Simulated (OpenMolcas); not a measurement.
An OpenMolcas run on [Cu2(μ-Br)2(Cl)4]2-, a planar model complex in vacuum (2 bridging Br, bridge angle 98°, metal-metal distance 3.77 Å, Cu–Br 2.50 Å; typed geometry, not optimised). The input up to the step in question (lines that open with * are notes):

```
&GATEWAY
Coord
8
Angstrom
Cu    -1.883760     0.000000     0.000000
Cu     1.883760     0.000000     0.000000
Br     0.000000     1.637520     0.000000
Br     0.000000    -1.637520     0.000000
Cl    -3.531310     1.647560     0.000000
Cl    -3.531310    -1.647560     0.000000
Cl     3.531310     1.647560     0.000000
Cl     3.531310    -1.647560     0.000000
Basis = Cu.ANO-RCC-VDZP, Br.ANO-RCC-VDZ, Cl.ANO-RCC-VDZP
Group = NoSym
NoMove
RICD
&SEWARD
* start.h5: active orbitals start as Cu1 3d, Cu2 3d, inactive ones as the lowest guess orbitals orthogonal to them
&RASSCF
FileOrb = start.h5
Spin = 3
NActEl = 18 0 0
Inactive = 90
RAS2 = 10
CIRoot = 25 25 1
Iter = 200 100
OrbListing = nothing
PrWf = 0.1
SDav = 300
>> COPY $Project.JobIph JOBCAS2
* open.h5: natural orbitals of that run's lowest root; the 2 singly occupied ones are active
&RASSCF
FileOrb = open.h5
Spin = 3
NActEl = 2 0 0
Inactive = 98
RAS2 = 2
CIRoot = 1 1 1
Iter = 200 100
OrbListing = nothing
PrWf = 0.1
Thrs = 1.0e-9 1.0e-5 1.0e-5
```

The trimmed output of the last RASSCF step:

```
--- Start Module: rasscf ---

                                              &RASSCF

      --------------------------

      Cartesian coordinates in angstrom:
      -----------------------------------------------------
      No.  Label        X            Y            Z
      -----------------------------------------------------
       1   CU1       -1.88376000   0.00000000   0.00000000
       2   CU2        1.88376000   0.00000000   0.00000000
       3   BR3        0.00000000   1.63752000   0.00000000
       4   BR4        0.00000000  -1.63752000   0.00000000
       5   CL5       -3.53131000   1.64756000   0.00000000
       6   CL6       -3.53131000  -1.64756000   0.00000000
       7   CL7        3.53131000   1.64756000   0.00000000
       8   CL8        3.53131000  -1.64756000   0.00000000
      -----------------------------------------------------
      Nuclear repulsion energy = 2602.21092012

   Wave function specifications:
      -----------------------------

      Number of closed shell electrons         196
      Number of electrons in active shells       2
      Max number of holes in RAS1 space          0
      Max nr of electrons in RAS3 space          0
      Number of inactive orbitals               98
      Number of active orbitals                  2
      Number of secondary orbitals              84
      Spin quantum number                      1.0
      State symmetry                             1

   Orbital specifications:
      -----------------------

      Symmetry species                           1
                                                 a
      Frozen orbitals                            0
      Inactive orbitals                         98
      Active orbitals                            2
      RAS1 orbitals                              0
      RAS2 orbitals                              2
      RAS3 orbitals                              0
      Secondary orbitals                        84
      Deleted orbitals                           0
      Number of basis functions                184

   CI expansion specifications:
      ----------------------------

      Number of CSFs                             1
      Number of determinants                     1
      Number of root(s) required                 1
      Root chosen for geometry opt.              1
      CI root used                               1

      highest root included in the CI            1
      max. size of the explicit Hamiltonian      1

      Total molecular charge   -2.00

      *                                            Wave function control section                                             *

                                         RASSCF iterations: Energy and convergence statistics
                                         ----------------------------------------------------

          iter iter root      energy       change     param      element    value   shift minimum  type update hh:mm:ss
 Nr of preliminary CI iterations:   1
      Total energies have been shifted. Add               -10000.00 au
        1   1    6    1  -359.01194349    0.00E+00   6.79E-03*  54 173 1 -7.90E-02*  0.42   0.00    SX    NO
        2   1    5    1  -359.01691853   -4.98E-03* -4.68E-03*  93 160 1 -1.32E-02*  0.43   0.00    SX    NO
        3   1    5    1  -359.01728989   -3.71E-04*  1.24E-03*  96 158 1  7.33E-03*  0.42   0.00    SX    NO
        4   1    5    1  -359.01736582   -7.59E-05* -2.61E-03*  93 160 1 -6.12E-03*  0.43   0.00    SX    NO
        5   1    5    1  -359.01739121   -2.54E-05*  3.98E-04*  96 158 1  4.66E-03*  0.42   0.60    QN   YES
        6   1    5    1  -359.01742065   -2.94E-05* -4.08E-04*  83 103 1  6.00E-04*  0.43   1.16    QN   YES
        7   1    4    1  -359.01742367   -3.02E-06* -6.10E-04*  83 103 1  2.93E-04*  0.43   2.50    LS   YES
        8   1    5    1  -359.01742280    8.72E-07* -2.70E-04*  96 158 1 -9.82E-04*  0.43   0.37    LS   YES
        9   1    4    1  -359.01742405   -1.25E-06* -5.42E-05*  96 158 1 -6.15E-04*  0.43   1.30    QN   YES
       10   1    4    1  -359.01742444   -3.97E-07* -4.66E-05*  96 158 1 -1.13E-04*  0.43   1.37    QN   YES
       11   1    4    1  -359.01742447   -2.62E-08* -6.98E-05*  93 160 1  3.48E-05*  0.43   2.50    LS   YES
       12   1    4    1  -359.01742444    3.37E-08*  3.94E-05*  96 158 1  1.79E-04*  0.43   0.19    LS   YES
       13   1    4    1  -359.01742448   -4.45E-08* -1.96E-05*  96 158 1  8.03E-05*  0.43   1.14    QN   YES
       14   1    3    1  -359.01742448    3.44E-09* -6.12E-06   94 159 1 -1.50E-05*  0.43   0.20    QN   YES
       15   1    3    1  -359.01742448   -3.82E-10  -6.24E-06   84 104 1  5.07E-06   0.43   2.50    QN   YES
      Convergence after 15 iterations
       16   1    3    1  -359.01742448    1.67E-09* -6.24E-06   93 160 1 -2.98E-06   0.43   2.50    QN   YES

                                                      Wave function printout:
                       occupation of active orbitals, and spin coupling of open shells (u,d: Spin up or down)

      Note: transformation to natural orbitals
      has been made, which may change the order of the CSFs.

      printout of CI-coefficients larger than  0.10 for root  1
      energy=  -10359.017424
      conf/sym  11     Coeff  Weight
             1  uu   1.00000 1.00000

      Natural orbitals and occupation numbers for root  1
      sym 1:   1.000000   1.000000

      *                                                    Final results                                                     *

   Final optimization conditions:
      ------------------------------

      Average CI energy                          -10359.01742448
      RASSCF energy for state  1                 -10359.01742448
      Super-CI energy                                -0.00000000
      RASSCF energy change                            0.00000000
      Max change in MO coefficients               5.867E-06
      Max non-diagonal density matrix element    -6.243E-06
      Maximum BLB matrix element                 -2.982E-06
      (orbital pair  93, 160 in symmetry   1)
      Norm of electronic gradient            8.993E-06

      Final state energy(ies):
      ------------------------

::    RASSCF root number  1 Total energy: -10359.01742448
      Von Neumann Entropy (Root   1) =  1.00000

      Mulliken population analysis for root number:  1
      -----------------------------------------------

   Molecular charges:
      ------------------

      Mulliken charges per centre
      ---------------------------

                CU1     CU2     BR3     BR4     CL5     CL6     CL7     CL8
      Total   28.2333 28.2333 35.3982 35.3982 17.6843 17.6843 17.6843 17.6843

      N-E      0.7667  0.7667 -0.3982 -0.3982 -0.6843 -0.6843 -0.6843 -0.6843

      Total electronic charge=  198.000000

      Total            charge=   -2.000000

      Expectation values of various properties for root number:  1
      -----------------------------------------------------------

   Molecular properties:
      ---------------------

      Charge (e):
                      =   -2.0000
      Dipole Moment (debye):
      Origin of the operator (angstrom)=    0.0000    0.0000    0.0000
                   X= -1.3278E-09               Y=  3.3252E-09               Z= -4.2129E-14           Total=  3.5805E-09
      Center of Charge (angstrom)
                     X=    0.00000000               Y=   -0.00000000               Z=    0.00000000

      Mulliken spin population analysis for root number:  1
      ---------------------------------------------------

   Molecular charges:
      ------------------

      Mulliken spin population per centre
      ---------------------------

                CU1     CU2     BR3     BR4     CL5     CL6     CL7     CL8
      Total    0.9206  0.9206  0.0356  0.0356  0.0219  0.0219  0.0219  0.0219

      Total electronic spin=    2.000000

      -----------------------------------------------

--- Stop Module: rasscf /rc=_RC_ALL_IS_WELL_ ---
```
